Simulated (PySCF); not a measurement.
One ligand Y is varied and pulled off as a radical: Ti(OCH3)3–Y. All species are isolated molecules in the gas phase. One relaxed conformer stands for each flexible species; it need not be the lowest. Multiplicities are imposed; where one is given, others were not computed. Strings in code marks are SMILES.

Calculation: B3LYP-D3(BJ)/def2-TZVP // TPSS-D3(BJ)/def2-SVP in PySCF. B3LYP has the VWN-RPA correlation part, as in Gaussian. 

```json
[
 {"species": "Y = Cl ([Ti(OCH3)3(Cl)])", "highest occupied spin orbital (eV)": "–"},
 {"species": "Y = F", "highest occupied spin orbital (eV)": "–"},
 {"species": "Y = SH ([Ti(OCH3)3(SH)])", "highest occupied spin orbital (eV)": "–"},
 {"species": "free radical OH (`[OH]`)", "highest occupied spin orbital (eV)": "-8.82"},
 {"species": "free radical NH2 (`[NH2]`)", "highest occupied spin orbital (eV)": "-8.54"},
 {"species": "free radical CH3 (`[CH3]`)", "highest occupied spin orbital (eV)": "-6.45"},
 {"species": "free radical N(CH3)2 (`C[N]C`)", "highest occupied spin orbital (eV)": "-6.89"},
 {"species": "free radical SH (`[SH]`)", "highest occupied spin orbital (eV)": "-7.17"}
]
```
